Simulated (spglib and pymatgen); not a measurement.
Space group P2₁/c (No. 14); a = 6.242 Å, b = 6.556 Å, c = 10.756 Å, α = γ = 90.00°, β = 124.10°

```csv
atom,site,symmetry,x,y,z
K,2d,-1,0.5000,0.0000,0.5000
K,4e,1,0.7247,0.0589,0.2450
Ho,2a,-1,0.0000,0.0000,0.0000
F,4e,1,0.2402,0.2708,0.0729
F,4e,1,0.1059,0.9406,0.2253
F,4e,1,0.3326,0.8252,0.0511
```

Task: Compute the powder pattern for Ag Kα radiation (λ = 0.560885 Å).

Result: Simulated powder pattern, Ag Kα, λ = 0.560885 Å (kinematic, ideal powder, no thermal factors, no anomalous dispersion; the 30 strongest lines at most, above 1 %, up to 2θ = 30°):

```json
[
 {"2θ (°)": "6.09", "d (Å)": "5.280", "I/Imax (%)": "100", "hkl": "(011)"},
 {"2θ (°)": "6.22", "d (Å)": "5.169", "I/Imax (%)": "35", "hkl": "(100)"},
 {"2θ (°)": "6.36", "d (Å)": "5.055", "I/Imax (%)": "47", "hkl": "(-1 0 2)"},
 {"2θ (°)": "7.11", "d (Å)": "4.520", "I/Imax (%)": "78", "hkl": "(-1 1 1)"},
 {"2θ (°)": "7.22", "d (Å)": "4.453", "I/Imax (%)": "33", "hkl": "(002)"},
 {"2θ (°)": "9.82", "d (Å)": "3.278", "I/Imax (%)": "45", "hkl": "(020)"},
 {"2θ (°)": "10.06", "d (Å)": "3.200", "I/Imax (%)": "99", "hkl": "(111)"},
 {"2θ (°)": "10.23", "d (Å)": "3.145", "I/Imax (%)": "95", "hkl": "(-1 1 3)"},
 {"2θ (°)": "10.31", "d (Å)": "3.120", "I/Imax (%)": "39", "hkl": "(-2 0 2)"},
 {"2θ (°)": "11.63", "d (Å)": "2.768", "I/Imax (%)": "23", "hkl": "(120)"},
 {"2θ (°)": "11.90", "d (Å)": "2.705", "I/Imax (%)": "12", "hkl": "(013)"},
 {"2θ (°)": "11.91", "d (Å)": "2.703", "I/Imax (%)": "31", "hkl": "(-2 1 1)"},
 {"2θ (°)": "12.12", "d (Å)": "2.657", "I/Imax (%)": "19", "hkl": "(-1 0 4)"},
 {"2θ (°)": "14.26", "d (Å)": "2.260", "I/Imax (%)": "60", "hkl": "(-2 2 2)"},
 {"2θ (°)": "14.47", "d (Å)": "2.227", "I/Imax (%)": "31", "hkl": "(004)"},
 {"2θ (°)": "15.45", "d (Å)": "2.087", "I/Imax (%)": "14", "hkl": "(122)"},
 {"2θ (°)": "15.63", "d (Å)": "2.063", "I/Imax (%)": "20", "hkl": "(-1 3 1)"},
 {"2θ (°)": "15.89", "d (Å)": "2.029", "I/Imax (%)": "20", "hkl": "(220)"},
 {"2θ (°)": "16.25", "d (Å)": "1.984", "I/Imax (%)": "14", "hkl": "(-1 1 5)"},
 {"2θ (°)": "17.18", "d (Å)": "1.877", "I/Imax (%)": "25", "hkl": "(131)"},
 {"2θ (°)": "17.29", "d (Å)": "1.866", "I/Imax (%)": "19", "hkl": "(-1 3 3)"},
 {"2θ (°)": "17.51", "d (Å)": "1.842", "I/Imax (%)": "30", "hkl": "(024)"},
 {"2θ (°)": "17.66", "d (Å)": "1.827", "I/Imax (%)": "36", "hkl": "(-3 1 1)"},
 {"2θ (°)": "17.96", "d (Å)": "1.796", "I/Imax (%)": "28", "hkl": "(-3 1 5)"},
 {"2θ (°)": "18.00", "d (Å)": "1.792", "I/Imax (%)": "17", "hkl": "(-2 0 6)"},
 {"2θ (°)": "18.34", "d (Å)": "1.760", "I/Imax (%)": "13", "hkl": "(-2 3 1)+(033)"},
 {"2θ (°)": "20.19", "d (Å)": "1.600", "I/Imax (%)": "17", "hkl": "(222)"},
 {"2θ (°)": "20.54", "d (Å)": "1.573", "I/Imax (%)": "15", "hkl": "(-2 2 6)"},
 {"2θ (°)": "22.82", "d (Å)": "1.418", "I/Imax (%)": "12", "hkl": "(115)"},
 {"2θ (°)": "26.81", "d (Å)": "1.209", "I/Imax (%)": "12", "hkl": "(135)+(-2 4 6)"}
]
```

Coordinates from mp-1211714 of the Materials Project (computed, not measured). By spglib and pymatgen, symprec 0.01 Å.
